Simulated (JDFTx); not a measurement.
An input for a modified build of JDFTx (YHg2(1 0 -1 0), linear PCM (GLSSA13), water, 1 M NaF; bohr, hartree) and the course of its log:

```
lattice \
  6.5987535518 0.0000000000 0.0000000000 \
  0.0000000000 9.2248681905 0.0000000000 \
  0.0000000000 0.0000000000 46.2982900533
coords-type Lattice
ion Hg 0.5000000000 0.7953521820 -0.1150362170 0
ion Hg 0.5000000000 0.2953521820 -0.0575181080 0
ion Hg 0.5000000000 0.2953521820 0.0575181080 0
ion Hg 0.5000000000 0.7953521820 0.1150362170 0
ion Y 0.0000000000 0.2953521820 -0.1600240751 0
ion Y 0.0000000000 0.7953521820 0.0000000000 0
ion Y 0.0000000000 0.2953521820 0.1600240751 0
ion-species pseudo/hg_pbe_v1.upf
ion-species pseudo/y_pbe_v1.4.upf
elec-cutoff 20 100
elec-ex-corr gga-PBE
coulomb-interaction Slab 001
coulomb-truncation-embed 0 0 0
kpoint-folding 6 4 1
elec-smearing Fermi 0.01
elec-n-bands 54
electronic-scf nIterations 100 energyDiffThreshold 1e-08
fluid LinearPCM
pcm-variant GLSSA13
fluid-solvent H2O
fluid-cation Na+ 1
fluid-anion F- 1
fluid-minimize nIterations 400 knormThreshold 1e-12
wavefunction read vac.wfns
elec-initial-eigenvals vac.eigenvals
dump-name f0.$VAR
dump End State Ecomponents EigStats BandEigs Forces ElecDensity IonicPositions Fillings Kpoints Dtot FluidDebug BoundCharge FluidDensity
```

```
[one cycle in 5 is shown, and the last three; fluid-solver lines are left out]
	FillingsUpdate:  mu: -0.098483803  nElectrons: 81.000000
SCF: Cycle:  0   F: -288.567276949119616   dF: +1.232e-03   |Residual|: 1.640e-02   |deigs|: 7.555e-04
	FillingsUpdate:  mu: -0.050131085  nElectrons: 81.000000
SCF: Cycle:  5   F: -288.585719749013606   dF: -1.395e-03   |Residual|: 7.039e-03   |deigs|: 8.741e-03
	FillingsUpdate:  mu: -0.036939068  nElectrons: 81.000000
SCF: Cycle: 10   F: -288.576285830733752   dF: -7.362e-04   |Residual|: 1.406e-02   |deigs|: 2.873e-04
	FillingsUpdate:  mu: -0.053623674  nElectrons: 81.000000
SCF: Cycle: 15   F: -288.588083929909772   dF: -3.255e-03   |Residual|: 4.939e-03   |deigs|: 2.233e-03
	FillingsUpdate:  mu: -0.043458533  nElectrons: 81.000000
SCF: Cycle: 20   F: -288.587616744065031   dF: +3.962e-04   |Residual|: 8.017e-03   |deigs|: 6.836e-04
	FillingsUpdate:  mu: -0.032721845  nElectrons: 81.000000
SCF: Cycle: 25   F: -288.566005388580209   dF: -1.057e-03   |Residual|: 1.728e-02   |deigs|: 2.674e-03
	FillingsUpdate:  mu: -0.039855951  nElectrons: 81.000000
SCF: Cycle: 30   F: -288.587367189603583   dF: -2.163e-02   |Residual|: 6.193e-03   |deigs|: 7.559e-03
	FillingsUpdate:  mu: -0.038164968  nElectrons: 81.000000
SCF: Cycle: 35   F: -288.585025277801947   dF: +3.294e-04   |Residual|: 8.611e-03   |deigs|: 5.195e-04
	FillingsUpdate:  mu: -0.036791184  nElectrons: 81.000000
SCF: Cycle: 40   F: -288.586553109892350   dF: +9.993e-05   |Residual|: 6.090e-03   |deigs|: 3.340e-05
	FillingsUpdate:  mu: -0.036424974  nElectrons: 81.000000
SCF: Cycle: 45   F: -288.583954799720289   dF: +2.256e-03   |Residual|: 7.924e-03   |deigs|: 8.681e-04
	FillingsUpdate:  mu: -0.034691741  nElectrons: 81.000000
SCF: Cycle: 50   F: -288.587947225356004   dF: -8.770e-04   |Residual|: 6.632e-03   |deigs|: 1.502e-03
	FillingsUpdate:  mu: -0.032048846  nElectrons: 81.000000
SCF: Cycle: 55   F: -288.580779934779343   dF: +1.996e-03   |Residual|: 1.106e-02   |deigs|: 2.588e-03
	FillingsUpdate:  mu: -0.040323799  nElectrons: 81.000000
SCF: Cycle: 60   F: -288.586672135881940   dF: -3.634e-04   |Residual|: 8.615e-03   |deigs|: 3.468e-04
	FillingsUpdate:  mu: -0.040517349  nElectrons: 81.000000
SCF: Cycle: 65   F: -288.587020984852131   dF: -7.053e-04   |Residual|: 8.382e-03   |deigs|: 1.127e-03
	FillingsUpdate:  mu: -0.035788667  nElectrons: 81.000000
SCF: Cycle: 70   F: -288.586528052689403   dF: -3.232e-03   |Residual|: 7.201e-03   |deigs|: 3.968e-03
	FillingsUpdate:  mu: -0.034408230  nElectrons: 81.000000
SCF: Cycle: 75   F: -288.587662986945418   dF: +3.193e-04   |Residual|: 6.476e-03   |deigs|: 2.305e-03
	FillingsUpdate:  mu: -0.027854508  nElectrons: 81.000000
SCF: Cycle: 80   F: -288.572706118582403   dF: +1.020e-02   |Residual|: 1.477e-02   |deigs|: 4.540e-03
	FillingsUpdate:  mu: -0.033609936  nElectrons: 81.000000
SCF: Cycle: 85   F: -288.586928159413787   dF: +1.978e-03   |Residual|: 7.426e-03   |deigs|: 3.489e-03
	FillingsUpdate:  mu: -0.029345701  nElectrons: 81.000000
SCF: Cycle: 90   F: -288.573801250272254   dF: -2.848e-03   |Residual|: 1.459e-02   |deigs|: 8.645e-04
	FillingsUpdate:  mu: -0.037174054  nElectrons: 81.000000
SCF: Cycle: 95   F: -288.584276114433123   dF: +1.490e-04   |Residual|: 1.054e-02   |deigs|: 1.563e-04
	FillingsUpdate:  mu: -0.037216083  nElectrons: 81.000000
SCF: Cycle: 97   F: -288.588022314948546   dF: -2.068e-03   |Residual|: 7.098e-03   |deigs|: 1.730e-03
	FillingsUpdate:  mu: -0.037155422  nElectrons: 81.000000
SCF: Cycle: 98   F: -288.587709783785499   dF: +3.125e-04   |Residual|: 7.048e-03   |deigs|: 1.638e-04
	FillingsUpdate:  mu: -0.037499515  nElectrons: 81.000000
SCF: Cycle: 99   F: -288.587208993872025   dF: +5.008e-04   |Residual|: 7.492e-03   |deigs|: 4.114e-04
SCF: None of the convergence criteria satisfied after 100 iterations.
IonicMinimize: Iter:   0  F: -288.587208993872025  |grad|_K:  0.000e+00
IonicMinimize: Converged (|grad|_K<1.000000e-04).
```

This run gave no converged result. The electronic loop ended without meeting its threshold, so the last energy, levels and forces aren't results.
